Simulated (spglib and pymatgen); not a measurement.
Space group P-1 (No. 2); a = 9.507 Å, b = 9.912 Å, c = 11.997 Å, α = 72.33°, β = 72.41°, γ = 70.22°

| atom | site | symmetry | x | y | z |
|---|---|---|---|---|---|
| V | 2i | 1 | 0.6016 | 0.0052 | 0.6098 |
| V | 2i | 1 | 0.1041 | 0.5040 | 0.1088 |
| P | 2i | 1 | 0.2419 | 0.5698 | 0.2731 |
| P | 2i | 1 | 0.4987 | 0.2546 | 0.3946 |
| P | 2i | 1 | 0.2282 | 0.9342 | 0.2480 |
| P | 2i | 1 | 0.1261 | 0.2352 | 0.0230 |
| S | 2i | 1 | 0.1439 | 0.0059 | 0.0866 |
| S | 2i | 1 | 0.1152 | 0.7634 | 0.3425 |
| S | 2i | 1 | 0.9256 | 0.3667 | 0.1061 |
| S | 2i | 1 | 0.5156 | 0.1731 | 0.2524 |
| S | 2i | 1 | 0.6949 | 0.2039 | 0.4470 |
| S | 2i | 1 | 0.5437 | 0.1290 | 0.7770 |
| S | 2i | 1 | 0.1422 | 0.0773 | 0.3575 |
| S | 2i | 1 | 0.3555 | 0.1499 | 0.5347 |
| S | 2i | 1 | 0.0885 | 0.4510 | 0.3224 |
| S | 2i | 1 | 0.4224 | 0.4885 | 0.3691 |
| S | 2i | 1 | 0.3153 | 0.6069 | 0.0946 |
| S | 2i | 1 | 0.2942 | 0.3020 | 0.0460 |
| S | 2i | 1 | 0.1107 | 0.2733 | 0.8524 |

Question: List all atoms of the conventional cell.

Answer: 38 atoms, in fractional coordinates:

| atom | x | y | z |
|---|---|---|---|
| V | 0.3984 | 0.9948 | 0.3902 |
| V | 0.6016 | 0.0052 | 0.6098 |
| V | 0.1041 | 0.5040 | 0.1088 |
| V | 0.8959 | 0.4960 | 0.8912 |
| P | 0.2419 | 0.5698 | 0.2731 |
| P | 0.7581 | 0.4302 | 0.7269 |
| P | 0.4987 | 0.2546 | 0.3946 |
| P | 0.5013 | 0.7454 | 0.6054 |
| P | 0.2282 | 0.9342 | 0.2480 |
| P | 0.7718 | 0.0658 | 0.7520 |
| P | 0.1261 | 0.2352 | 0.0230 |
| P | 0.8739 | 0.7648 | 0.9770 |
| S | 0.1439 | 0.0059 | 0.0866 |
| S | 0.8561 | 0.9941 | 0.9134 |
| S | 0.1152 | 0.7634 | 0.3425 |
| S | 0.8848 | 0.2366 | 0.6575 |
| S | 0.0744 | 0.6333 | 0.8939 |
| S | 0.9256 | 0.3667 | 0.1061 |
| S | 0.4844 | 0.8269 | 0.7476 |
| S | 0.5156 | 0.1731 | 0.2524 |
| S | 0.3051 | 0.7961 | 0.5530 |
| S | 0.6949 | 0.2039 | 0.4470 |
| S | 0.4563 | 0.8710 | 0.2230 |
| S | 0.5437 | 0.1290 | 0.7770 |
| S | 0.1422 | 0.0773 | 0.3575 |
| S | 0.8578 | 0.9227 | 0.6425 |
| S | 0.3555 | 0.1499 | 0.5347 |
| S | 0.6445 | 0.8501 | 0.4653 |
| S | 0.0885 | 0.4510 | 0.3224 |
| S | 0.9115 | 0.5490 | 0.6776 |
| S | 0.4224 | 0.4885 | 0.3691 |
| S | 0.5776 | 0.5115 | 0.6309 |
| S | 0.3153 | 0.6069 | 0.0946 |
| S | 0.6847 | 0.3931 | 0.9054 |
| S | 0.2942 | 0.3020 | 0.0460 |
| S | 0.7058 | 0.6980 | 0.9540 |
| S | 0.1107 | 0.2733 | 0.8524 |
| S | 0.8893 | 0.7267 | 0.1476 |

Coordinates from mp-620190 of the Materials Project (computed, not measured). By spglib and pymatgen, symprec 0.01 Å.
